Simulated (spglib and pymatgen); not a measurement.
# Cs2RbErCl6: a form to analyse

Space group Fm-3m (No. 225); a = 11.5283 Å, b = 11.5283 Å, c = 11.5283 Å, α = 90.00°, β = 90.00°, γ = 90.00°

| atom | site | symmetry | x | y | z |
|---|---|---|---|---|---|
| Cs | 8c | -43m | 0.2500 | 0.2500 | 0.2500 |
| Rb | 4b | m-3m | 0.5000 | 0.5000 | 0.5000 |
| Er | 4a | m-3m | 0.0000 | 0.0000 | 0.0000 |
| Cl | 24e | 4m.m | 0.0000 | 0.0000 | 0.2270 |

Question: With the formal charges Cs +1, Rb +1, Er +3, Cl -1, give the electrostatic site potentials and the Ewald energy per formula unit.

Answer: Ewald energy -70.74 eV per Cs2RbErCl6 (-6825 kJ/mol). Potentials: Cs (8c) -6.69 V, Rb (4b) -9.21 V, Er (4a) -22.26 V, Cl (24e) 8.69 V (zero of potential: the cell average). This is the point-charge term alone, without repulsion, polarisation or covalency.

Coordinates from mp-1112127 of the Materials Project (computed, not measured). (spglib and pymatgen; tolerance 0.01 Å.)
